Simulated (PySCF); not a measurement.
Gas-phase reaction: GeHCl + 2 HCl ⇌ GeH₃ + 3 Cl

Method: PySCF energies plus ideal-gas RRHO corrections (1 bar). † marks an energy on the PBE0/def2-TZVP geometry and frequencies; other levels use their own. MP2 freezes the core. 6-31G* has spherical d functions here. Open shells (unrestricted): GeH₃ (multiplicity 2), Cl (multiplicity 2, electronic degeneracy 6); the rest are closed-shell singlets. Spin-orbit splitting is ignored; it lowers the true energy and changes the entropy of Cl. B3LYP is the form with VWN-RPA correlation. Ge: all electrons, no relativistic terms. GeHCl, GeH₃: computed as isolated molecules; such fragments, hydroxides, amides, oligomers or adducts are transient or little studied in the gas. MP2 isn't extrapolated to the basis-set limit; its ΔH°(298 K) is 642.7 kJ in def2-SVP and 722.7 kJ in def2-TZVPP. The harmonic model lacks anharmonicity and excited electronic states, which grow with temperature; levels with a mode under 35 cm⁻¹ are left out.

ΔH° and ΔS° at 298 K: B3LYP/6-31G* 659 kJ, 96 J/K; BLYP/def2-TZVP† 710 kJ, 97 J/K; HF/6-31G* 410 kJ, 96 J/K; MP2/def2-SVP† 643 kJ, 97 J/K; MP2/def2-TZVPP† 723 kJ, 97 J/K; PBE/def2-SVP 726 kJ, 96 J/K.

Problem. With the heat capacities included, give log10 K (1 bar) at 500, 1000, 1200, 1800, 2500 K from B3LYP/6-31G*, BLYP/def2-TZVP†, HF/6-31G*, MP2/def2-SVP†, MP2/def2-TZVPP†, PBE/def2-SVP.

Solution. 
```csv
T (K),B3LYP/6-31G*,BLYP/def2-TZVP†,HF/6-31G*,MP2/def2-SVP†,MP2/def2-TZVPP†,PBE/def2-SVP
500,-63.8,-69.1,-37.7,-62.1,-70.4,-70.8
1000,-29.2,-31.8,-16.2,-28.3,-32.5,-32.7
1200,-23.4,-25.6,-12.6,-22.7,-26.2,-26.3
1800,-13.7,-15.1,-6.4,-13.2,-15.5,-15.6
2500,-8.1,-9.1,-2.9,-7.7,-9.4,-9.5
```
